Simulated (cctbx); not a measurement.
# A disordered crystal of nominal Nd3InRh3

Cell a = 4.4000 Å, b = 10.6140 Å, c = 13.5970 Å, α = 90.00°, β = 90.00°, γ = 90.00°; space group Cmcm (no. 63); nominal formula Nd3InRh3.

The data are simulated with cctbx, not measured: synchrotron X-rays, λ = 0.6889 Å, to d = 0.75 Å, 80 % of the full sphere, strongest reflection 20000 counts, noise from counting, a 1.5 % proportional error and a noise floor of 8 counts (s.d.); no absorption.

With every site full:

```text
Rint 0.029, 463 unique reflections to 0.75 A
cycle     R1     wR2    GooF  max shift (A)
   1  0.1219  0.2426  10.597   0.00077
   2  0.0218  0.0430   1.876   0.00000
final R1 0.0218 wR2 0.0430 GooF 1.876  parameters 24  data/parameter 19.3
atom        x        y        z      Ueq    occ   su(xyz)  su(Uiso or U11)
Nd1    0.50000  0.00169  0.75000   0.0061  1.000  0.00007  0.0003
Nd2    0.50000  0.29515  0.90113   0.0089  1.000  0.00005  0.0003
In2    0.50000  0.00000  0.00000   0.0050  1.000  0.00000  0.0004
Rh1    0.00000  0.20061  0.75000   0.0045  1.000  0.00010  0.0005
Rh2    0.00000  0.08197  0.89555   0.0068  1.000  0.00007  0.0003
difference map: max 3.69 min -2.17 rms 0.43
Q1    0.0000  0.4731  0.0073    8    3.71  0.30 A from In2
Q2    0.0000  0.2180  0.6461    8    1.46  1.43 A from Rh1
Q3    0.0000  0.3039  0.7500    4    1.34  1.10 A from Rh1
Q4    0.0000  0.4058  0.7500    4    1.34  1.02 A from Nd1
Q5    0.0000  0.3926  0.5475    8    1.26  1.31 A from In2
Q6    0.0000  0.1074  0.2500    4    1.00  2.30 A from Nd2
```

With the occupancies of the suspect sites free, each still typed as its main element:

```text
Rint 0.029, 463 unique reflections to 0.75 A
cycle     R1     wR2    GooF  max shift (A)
   1  0.0626  0.1231   5.388   0.00017
   9  0.0116  0.0219   0.957   0.00001
final R1 0.0116 wR2 0.0218 GooF 0.955  parameters 26  data/parameter 17.8
atom        x        y        z      Ueq    occ   su(xyz)  su(Uiso or U11)
Nd1    0.50000  0.00169  0.75000   0.0062  1.000  0.00004  0.0002
Nd2    0.50000  0.29517  0.90112   0.0071  0.957  0.00003  0.0002
In2    0.50000  0.00000  0.00000   0.0090  1.088  0.00000  0.0003
Rh1    0.00000  0.20061  0.75000   0.0047  1.000  0.00005  0.0002
Rh2    0.00000  0.08197  0.89558   0.0070  1.000  0.00004  0.0002
su of occupancy Nd2: 0.002
su of occupancy In2: 0.004
difference map: max 1.44 min -1.63 rms 0.27
Q1    0.0000  0.2197  0.6457    8    1.47  1.43 A from Rh1
Q2    0.0000  0.4065  0.7500    4    1.34  1.01 A from Nd1
Q3    0.0000  0.3051  0.7500    4    1.29  1.11 A from Rh1
Q4    0.0000  0.3974  0.5447    8    1.21  1.25 A from In2
Q5    0.0000  0.3092  0.6825    8    0.98  1.47 A from Rh1
Q6    0.0000  0.3979  0.6757    8    0.95  1.49 A from Nd1
```

**Question.** What is the disorder?

X-rays count electrons. Nd2 refines to 0.957(0.002), or 57.4 electrons; the site truly holds 0.8 Nd and 0.2 In, 57.8 electrons, which is 0.963 of Nd; In2 refines to 1.088(0.004), or 53.3 electrons; the site truly holds 0.6 In and 0.4 Nd, 53.4 electrons, which is 1.090 of In. A value under 1 can't tell vacancies from a lighter guest, and one over 1 needs a heavier guest; chemistry or a second radiation must settle which. Occupancy correlates with U and the scale, and the two elements' form factors differ in shape, so the match is approximate.

Freeing them takes R1 from 0.0218 to 0.0116 and GooF from 1.88 to 0.95.

This is a model crystal, built by substitution and not relaxed, with assumed displacement parameters.

What the underlying runs cost (cctbx, Nd3InRh3), all on 1 thread of Arm Neoverse V1, shared host:

| run | wall time |
| --- | --- |
| refinement (altered settings) | 0.5 s |
| refinement | 1.1 s |

[Middle refinement cycles are left out of these outputs.]

[Logs are printed without paths, hosts, clocks, repeated set-up lines and the standing remarks that a program may print on its own settings, such as how far it seeks lower states.]
